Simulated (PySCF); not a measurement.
Gas-phase reaction: Al(OH)3 + 2 HOF = AlF2OH + 2 H2O2

Energies from PySCF, thermal terms from the rigid-rotor harmonic-oscillator model, ideal gas at 1 bar. † marks an energy on the PBE0/def2-TZVP geometry and frequencies; other levels use their own. MP2 and CCSD(T) freeze the core. 6-31G* has spherical d functions here. All species are closed-shell singlets. B3LYP is the form with VWN-RPA correlation. Al(OH)3, AlF2OH: computed as isolated molecules; such fragments, hydroxides, amides, oligomers or adducts are transient or little studied in the gas. MP2 isn't extrapolated to the basis-set limit. CCSD(T) isn't extrapolated to the basis-set limit.

| level | ΔH°(298 K), kJ |
|---|---|
| B3LYP/6-31G* | -253 |
| CCSD(T)/def2-SVP† | -245 |
| MP2/def2-SVP† | (withheld) |
| PBE/def2-SVP | -229 |
| PBE/def2-TZVP† | (withheld) |

Task: Complete the blanks.

Result: 
- MP2/def2-SVP†, ΔH°(298 K), kJ: -256
- PBE/def2-TZVP†, ΔH°(298 K), kJ: -231
